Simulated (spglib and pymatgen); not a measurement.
## Ca$_{2}$MgWO$_{6}$: a form to analyse

Ca₂MgWO₆: monoclinic, a = 5.4749 Å, b = 5.6373 Å, c = 9.5310 Å, α = 90.00°, β = 124.88°, γ = 90.00°.

Task: Compute d for (2 -1 3) and (1 -1 0) and their interplanar angle.

Result: d(2 -1 3) = 1.322 Å, d(1 -1 0) = 3.513 Å, angle between normals 33.6°; both lie in the zone [3 3 -1].

Task: Compute d for (-1 2 -1) and (-1 0 2) and their interplanar angle.

Result: d(-1 2 -1) = 2.111 Å, d(-1 0 2) = 4.478 Å, angle between normals 89.7°; both lie in the zone [432].

Task: Give the spacings of the planes (3 2 -2) and (112) and the angle between them.

Result: d(3 2 -2) = 1.504 Å, d(112) = 2.174 Å, angle between normals 46.3°; both lie in the zone [6 -8 1].

The structure is the DFT-relaxed one (GGA, GGA+U or r2SCAN) of Materials Project entry mp-19324. (spglib and pymatgen; tolerance 0.01 Å.)
